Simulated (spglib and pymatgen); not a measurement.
## LiEu4(BN2)3: a form to analyse

```yaml
crystal:
  lattice:
    - [-3.68088, 3.68088, 3.68088]
    - [3.68088, -3.68088, 3.68088]
    - [3.68088, 3.68088, -3.68088]
  atoms:
    - { symbol: Li, position: [0.00000, 0.00000, 0.00000] }
    - { symbol: Eu, position: [0.00000, 0.00000, 0.50000] }
    - { symbol: Eu, position: [0.00000, 0.50000, 0.00000] }
    - { symbol: Eu, position: [0.50000, 0.50000, 0.50000] }
    - { symbol: Eu, position: [0.50000, 0.00000, 0.00000] }
    - { symbol: B, position: [0.50000, 0.50000, 0.00000] }
    - { symbol: B, position: [0.00000, 0.50000, 0.50000] }
    - { symbol: B, position: [0.50000, 0.00000, 0.50000] }
    - { symbol: N, position: [0.68337, 0.68337, 0.00000] }
    - { symbol: N, position: [0.31663, 0.31663, 0.00000] }
    - { symbol: N, position: [0.00000, 0.68337, 0.68337] }
    - { symbol: N, position: [0.00000, 0.31663, 0.31663] }
    - { symbol: N, position: [0.68337, 0.00000, 0.68337] }
    - { symbol: N, position: [0.31663, 0.00000, 0.31663] }
```

Compute the reciprocal basis b1, b2, b3 (a_i·b_j = 2π δ_ij).

rows in 1/Å:
```
0.0000  0.8535  0.8535
0.8535  0.0000  0.8535
0.8535  0.8535  0.0000
```

Zone volume 1.243 Å⁻³.

Reduce the Γ-centred 9×9×9 Monkhorst–Pack mesh by symmetry and time reversal: how many points are left?

35 of 729.

The structure is the DFT-relaxed one (GGA, GGA+U or r2SCAN) of Materials Project entry mp-1097959. (spglib and pymatgen; tolerance 0.01 Å.)
